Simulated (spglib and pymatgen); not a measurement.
Space group Ima2 (No. 46); a = 6.950 Å, b = 11.419 Å, c = 6.634 Å, α = β = γ = 90.00°

| atom | site | symmetry | x | y | z |
|---|---|---|---|---|---|
| Ta | 4b | m.. | 0.2500 | 0.6950 | 0.2088 |
| Ta | 4b | m.. | 0.2500 | 0.2840 | 0.2166 |
| Ta | 4b | m.. | 0.2500 | 0.0025 | 0.0918 |
| Si | 4b | m.. | 0.2500 | 0.0274 | 0.4907 |
| Si | 8c | 1 | 0.5044 | 0.1677 | 0.0062 |
| Re | 4a | ..2 | 0.0000 | 0.0000 | 0.7549 |
| Re | 8c | 1 | 0.5348 | 0.1273 | 0.3768 |

### Question
List the strongest reflections for Co Kα radiation (λ = 1.79026 Å).

### Answer
Simulated powder pattern, Co Kα, λ = 1.79026 Å (kinematic, ideal powder, no thermal factors, no anomalous dispersion; the 30 strongest lines at most, above 1 %, up to 2θ = 90°):

```
2θ (°)  I/Imax (%)    hkl
------  ----------  -----
31.31           13  (002)
31.46           25  (031)
35.06           19  (211)
35.10           10  (220)
36.37          4.0  (022)
43.81           44  (202)
43.92          100  (231)
47.74           53  (222)
47.88           22  (240)
48.70           32  (013)
48.88           30  (042)
48.98           29  (051)
51.99          7.5  (321)
55.83           12  (033)
56.11          6.2  (060)
62.02           20  (400)
68.40          4.6  (024)
68.59          5.6  (053)
68.82          4.6  (071)
73.79          3.9  (262)
76.38           13  (224)
76.57           11  (253)
76.78           12  (271)
77.25          5.7  (044)
82.58           12  (413)
82.71          9.5  (442)
82.79           11  (451)
84.95          8.3  (244)
85.37          4.1  (280)
88.23          5.3  (433)
```

Coordinates from mp-1188590 of the Materials Project (computed, not measured). By spglib and pymatgen, symprec 0.01 Å.
